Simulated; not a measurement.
Input (CCSD(T)/def2-SVPD):

Input for the program:
```yaml
crystal:
  periodic: [false, false, false]
  atoms:
    - {symbol: Na, position_ang: [-0.00000000, -0.00000000, -0.15683307]}
    - {symbol: H, position_ang: [0.00000000, 0.00000000, 1.72516373]}
basis:
  gaussian:
    orbitals: def2-SVPD
magnetization: {spin_polarized: false}
correlation: {method: ccsd_t, electrons: outside_noble_gas}
output: {forces: true}
```

Output:

```
Functional definition: HF
integrals: 0.00 GiB planned
238 factors; integrals over basis functions are off by at most 3.0e-4 eV
mean field: 0.04 GiB planned
mean field evaluation 1: about -4416.8733 eV, gradient 5.8e0 eV
mean field evaluation 2: about -4416.8805 eV, gradient 5.8e0 eV
mean field evaluation 4: about -4417.0907 eV, gradient 1.7e-1 eV
mean field evaluation 8: about -4417.0910 eV, gradient 2.2e-6 eV
mean field -4417.09098309 eV, -162.3250996169 hartree, gradient 2.2e-6 eV, S^2 0.000000; 0 other end points of the search recorded, 0 dependent functions left out
5 core orbitals not correlated
reference -4417.09098309 eV, -162.3250996169 hartree; 1, 1 occupied and 20, 20 virtual orbitals, 238 factors
densities: 0.04 GiB planned
second order -0.65628265 eV of doubles, -0.00000000 eV of singles
coupled cluster: 0.04 GiB planned
cycle   1  -0.82331225 eV  change   -1.7e-1 eV  update   4.2e-2
cycle   2  -0.91012757 eV  change   -8.7e-2 eV  update   1.9e-2
cycle   3  -0.91750118 eV  change   -7.4e-3 eV  update   8.5e-3
cycle   4  -0.91997633 eV  change   -2.5e-3 eV  update   4.8e-3
cycle   5  -0.91981907 eV  change    1.6e-4 eV  update   1.2e-3
cycle   6  -0.91961046 eV  change    2.1e-4 eV  update   4.9e-4
cycle   7  -0.91969114 eV  change   -8.1e-5 eV  update   1.5e-4
cycle   8  -0.91973558 eV  change   -4.4e-5 eV  update   3.1e-5
cycle   9  -0.91973456 eV  change    1.0e-6 eV  update   9.6e-6
cycle  10  -0.91973186 eV  change    2.7e-6 eV  update   3.2e-6
cycle  11  -0.91973156 eV  change    3.1e-7 eV  update   9.1e-7
perturbative correction -0.00000000 eV, -0.0000000000 hartree
the calculation of the forces begins
mean field evaluation 16: about -4417.0910 eV, gradient 2.2e-6 eV
Total energy: -4418.01071465 eV, -162.3588991282 hartree
Atom 0 at    -0.000000    -0.000000    -0.156833 Å, force     0.000000    -0.000000    -0.222279 eV/Å
Atom 1 at     0.000000     0.000000     1.725164 Å, force    -0.000000     0.000000     0.222279 eV/Å
Dipole moment:    -0.000000     0.000000    -1.378691 e Å
```
